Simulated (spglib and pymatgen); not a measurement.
Space group Cc (No. 9); a = 18.4053 Å, b = 7.3489 Å, c = 10.8746 Å, α = γ = 90.00°, β = 93.24°

```
atom  site  symmetry       x       y       z
----  ----  --------  ------  ------  ------
Li      4a         1  0.1456  0.6730  0.4124
Li      4a         1  0.4336  0.3494  0.3356
Li      4a         1  0.0042  0.3137  0.1977
Li      4a         1  0.2875  0.6714  0.1149
Mn      4a         1  0.2173  0.1471  0.2590
Sn      4a         1  0.3592  0.1691  0.9701
Sn      4a         1  0.0765  0.1559  0.5383
Se      4a         1  0.4703  0.1610  0.1355
Se      4a         1  0.1158  0.3346  0.3500
Se      4a         1  0.1788  0.1763  0.7088
Se      4a         1  0.3929  0.6666  0.2784
Se      4a         1  0.2545  0.3294  0.0733
Se      4a         1  0.3247  0.1611  0.4165
Se      4a         1  0.0369  0.1681  0.9977
```

Question: Compute the powder pattern for Ag Kα radiation (λ = 0.560885 Å).

Answer: Simulated powder pattern, Ag Kα, λ = 0.560885 Å (kinematic, ideal powder, no thermal factors, no anomalous dispersion; the 30 strongest lines at most, above 1 %, up to 2θ = 30°):

| 2θ (°) | d (Å) | I/Imax (%) | hkl |
|---|---|---|---|
| 4.71 | 6.823 | 22 | (110) |
| 5.51 | 5.833 | 24 | (-1 1 1) |
| 5.62 | 5.723 | 38 | (111) |
| 6.71 | 4.794 | 21 | (-2 0 2) |
| 7.57 | 4.250 | 24 | (311) |
| 8.75 | 3.674 | 45 | (020) |
| 8.85 | 3.635 | 100 | (-3 1 2) |
| 9.43 | 3.413 | 95 | (402)+(220) |
| 9.95 | 3.235 | 42 | (221) |
| 9.98 | 3.225 | 38 | (-1 1 3) |
| 10.08 | 3.191 | 47 | (-5 1 1) |
| 12.86 | 2.504 | 23 | (114) |
| 12.88 | 2.501 | 20 | (422) |
| 13.03 | 2.472 | 20 | (710) |
| 15.25 | 2.114 | 92 | (-3 3 2) |
| 15.42 | 2.091 | 45 | (-6 0 4) |
| 16.63 | 1.940 | 43 | (315) |
| 16.67 | 1.934 | 46 | (623) |
| 16.82 | 1.917 | 44 | (911) |
| 17.75 | 1.817 | 14 | (-6 2 4) |
| 17.90 | 1.803 | 36 | (134) |
| 17.98 | 1.795 | 19 | (-2 0 6) |
| 18.02 | 1.791 | 31 | (730) |
| 18.22 | 1.771 | 14 | (-10 0 2)+(515) |
| 22.63 | 1.429 | 35 | (027)+(643) |
| 22.93 | 1.411 | 19 | (-12 2 1) |
| 25.24 | 1.283 | 14 | (717) |
| 25.32 | 1.280 | 14 | (10 2 5) |
| 25.46 | 1.273 | 13 | (13 1 3) |
| 26.77 | 1.212 | 16 | (-9 3 6) |

Structure: Materials Project mp-1192737, relaxed with DFT. Worked out with spglib and pymatgen to 0.01 Å.
